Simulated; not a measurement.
H2AlFN, SMILES `[NH2][Al-][F]` (excited triplet) (charge -1, multiplicity 3). This triplet is an excited state, 1.74 eV above the relaxed singlet at the level frozen-core CCSD(T)/aug-cc-pVTZ // PBE0-D3(BJ)/def2-TZVPD.

Cartesian coordinates (Å):
```xyz
5

N     -0.6975     0.1734    -0.1156
Al     0.9303    -0.4899     0.4742
F      2.3184     0.0394    -0.3781
H     -1.2028     0.7727     0.5219
H     -1.3484    -0.4956    -0.5025
```
Charge -1, spin multiplicity 3.

Frozen-core energies in aug-cc-pVDZ from the program at a geometry from PBE0-D3(BJ)/def2-TZVPD; the HF reference has <S^2> = 2.00 and the T1 diagnostic is 0.019.

```csv
level,energy (Ha)
HF,-397.05562
MP2,-397.50391
CCSD,-397.51881
CCSD(T),-397.53236
```

### Question
Estimate the energies of CCSDT and CCSDT(Q), and give each level's difference from CCSDT(Q).

### Answer

```
level     energy (Ha)  difference from CCSDT(Q) (mHa)
--------  -----------  ------------------------------
MP2        -397.50391                           30.29
CCSD       -397.51881                           15.39
CCSD(T)    -397.53236                            1.84
CCSDT      -397.53321                            0.99
CCSDT(Q)   -397.53420                            0.00
```
